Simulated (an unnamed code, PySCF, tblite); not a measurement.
Breaking a bond: NH (anion, charge -1), lowest doublet found (which spin is the ground state isn't settled by this scan).

GFN2-xTB, 300 K electronic temperature (tblite); CASSCF(7,5)/aug-cc-pVDZ (unnamed code); UKS-B3LYP = unrestricted B3LYP/aug-cc-pVDZ in the unnamed code; UHF/LANL2DZ = PySCF with unrestricted Hartree-Fock/LANL2DZ.

Energies are in kJ/mol, each relative to the lowest point of its own curve between 0.89 and 1.27 Å, where full CI is lowest.

```
R / Å  GFN2-xTB  CASSCF(7,5)  UKS-B3LYP  UHF/LANL2DZ
-----  --------  -----------  ---------  -----------
0.74      363.0        357.0      347.4        366.1
0.80      197.8        197.9      190.5        203.8
0.84      125.6        126.5      120.3        130.8
0.89       65.2         65.6       60.9         68.3
0.92       41.0         40.9       36.9         42.9
0.96       19.2         18.6       15.6         19.7
1.01        4.6          3.8        2.1          4.3
1.03        1.8          1.1        0.0          1.4
1.07        0.0          0.0        0.1          0.0
1.11        2.2          3.3        4.8          3.2
1.16        9.0         11.9       15.5         11.9
1.22       20.9         26.5       33.1         27.1
1.27       32.7         40.8       50.3         42.1
1.37       58.7         71.9       88.3         74.1
1.49       92.2        109.1      134.9        108.2
1.63      131.9        148.9      185.7        137.7
1.82      182.6        194.6      243.1        164.5
2.02      228.9        232.5      281.9        182.5
2.25      269.9        264.2      306.3        195.1
2.54      299.4        288.2      321.0        203.7
2.95      316.2            —      329.4        209.0
3.49      317.9            —      334.5        211.3
```

At the longest distance, 3.49 Å, UKS-B3LYP lies highest above its minimum (334.5 kJ/mol) and UHF/LANL2DZ lowest (211.3 kJ/mol).

A dash means that the run gave no value there, or that the column was ended at a point which the program doubted or which failed a test of continuity chosen for this set; such a test can also cut sound points.

Where the anion isn't bound against loss of the electron, the finite basis alone holds it. The unrestricted determinant behind UKS-B3LYP is spin-contaminated at 1.82 to 3.49 Å (<S²> up to 1.8, against 0.75 for a pure doublet). The unrestricted determinant behind UHF/LANL2DZ is spin-contaminated at 1.49 to 3.49 Å (<S²> up to 1.8, against 0.75 for a pure doublet).
